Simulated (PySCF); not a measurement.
Gas-phase reaction: 2 GeH3 + 4 O = Ge(OH)4 + GeH2

Method: PySCF energies plus ideal-gas RRHO corrections (1 bar). † marks an energy on the PBE0/def2-TZVP geometry and frequencies; other levels use their own. MP2 and CCSD(T) freeze the core. 6-31G* has spherical d functions here. Open shells (unrestricted): GeH3 (multiplicity 2), O (multiplicity 3); the rest are closed-shell singlets. Spin-orbit splitting is ignored; it lowers the true energy and changes the entropy of O. Ge: all electrons, no relativistic terms. GeH3, Ge(OH)4, GeH2: computed as isolated molecules; such fragments, hydroxides, amides, oligomers or adducts are transient or little studied in the gas. MP2 isn't extrapolated to the basis-set limit. CCSD(T) isn't extrapolated to the basis-set limit.

```tsv
level	ΔH°(298 K), kJ
BLYP/def2-TZVP†	(withheld)
CCSD(T)/def2-SVP†	-1947
HF/6-31G*	(withheld)
HF/def2-TZVP†	-1232
MP2/def2-SVP†	-2083
MP2/def2-TZVPP†	-2262
PBE0/def2-SVP†	(withheld)
```

Task: Complete the blanks.

Result: 
- BLYP/def2-TZVP†, ΔH°(298 K), kJ: -2153
- HF/6-31G*, ΔH°(298 K), kJ: -1094
- PBE0/def2-SVP†, ΔH°(298 K), kJ: -2077
